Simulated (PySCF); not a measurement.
Gas-phase reaction: Zn + 2 N + 2 HCl → ZnCl2 + N2H2

Computed with PySCF and rigid-rotor harmonic-oscillator thermochemistry at 1 bar. † marks an energy on the PBE0/def2-TZVP geometry and frequencies; other levels use their own. Open shells (unrestricted): N (multiplicity 4); the rest are closed-shell singlets. B3LYP is the form with VWN-RPA correlation. Zn: all electrons, no relativistic terms. The harmonic model lacks anharmonicity and excited electronic states, which grow with temperature; levels with a mode under 35 cm⁻¹ are left out. Soft modes under 120 cm⁻¹ make the harmonic entropy rough for ZnCl2.

| level | ΔE electronic, kJ | ΔH°(298 K), kJ | ΔS°(298 K), J/K | ΔG°(600 K), kJ |
|---|---|---|---|---|
| B3LYP/def2-TZVP† | -978 | -945 | -346 | -734 |
| BLYP/def2-TZVP† | -1001 | -967 | -346 | -757 |
| HF/def2-TZVP† | -491 | -457 | -346 | -246 |
| PBE/def2-TZVP† | -1066 | -1032 | -346 | -821 |
| PBE0/def2-QZVP† | -1016 | -983 | -346 | -772 |
| PBE0/def2-SVP† | -1022 | -989 | -346 | -778 |
| PBE0/def2-TZVP | -1005 | -972 | -346 | -761 |
| r2SCAN/def2-TZVP† | -994 | -960 | -346 | -749 |
| ωB97M-V/def2-TZVP† | -1011 | -977 | -346 | -766 |
ΔH° is lowest at PBE/def2-TZVP† and highest at HF/def2-TZVP†. No reference value is set beside these.
